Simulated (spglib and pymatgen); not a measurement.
```cif
data_Cu4Eu4Ga4
_chemical_formula_sum 'Eu4 Ga4 Cu4'
_space_group_name_H-M_alt 'C2/m'
_space_group_IT_number 12
_space_group_name_Hall '-C 2y'
_cell_length_a 10.19944
_cell_length_b 4.49498
_cell_length_c 7.39806
_cell_angle_alpha 90.000
_cell_angle_beta 133.248
_cell_angle_gamma 90.000
loop_
_atom_site_label
_atom_site_type_symbol
_atom_site_symmetry_multiplicity
_atom_site_Wyckoff_symbol
_atom_site_fract_x
_atom_site_fract_y
_atom_site_fract_z
_atom_site_occupancy
Eu1 Eu 4 i 0.24549 0.00000 0.68922 1
Ga1 Ga 4 i 0.06728 0.00000 0.89856 1
Cu1 Cu 4 i 0.43006 0.00000 0.26575 1
```

Q: What layers does a cut along (110) meet, and what is the surface unit cell?

A: Surface mesh 5.573 Å × 5.839 Å, angle 99.2°, area 32.12 Å². The stacking repeats (up to a lateral shift) every 3.846 Å. Layers (atoms within 0.1 Å grouped), per mesh:

```json
[
 {"layer": "1", "height (Å)": "0.00", "atoms": "Eu", "gap to next (Å)": "0.69"},
 {"layer": "2", "height (Å)": "0.69", "atoms": "Ga", "gap to next (Å)": "0.52"},
 {"layer": "3", "height (Å)": "1.20", "atoms": "Ga", "gap to next (Å)": "0.69"},
 {"layer": "4", "height (Å)": "1.89", "atoms": "Eu", "gap to next (Å)": "0.71"},
 {"layer": "5", "height (Å)": "2.60", "atoms": "Cu", "gap to next (Å)": "0.54"},
 {"layer": "6", "height (Å)": "3.14", "atoms": "Cu", "gap to next (Å)": "0.71"}
]
```

The structure is the DFT-relaxed one (GGA, GGA+U or r2SCAN) of Materials Project entry mp-1225215. (spglib and pymatgen; tolerance 0.01 Å.)
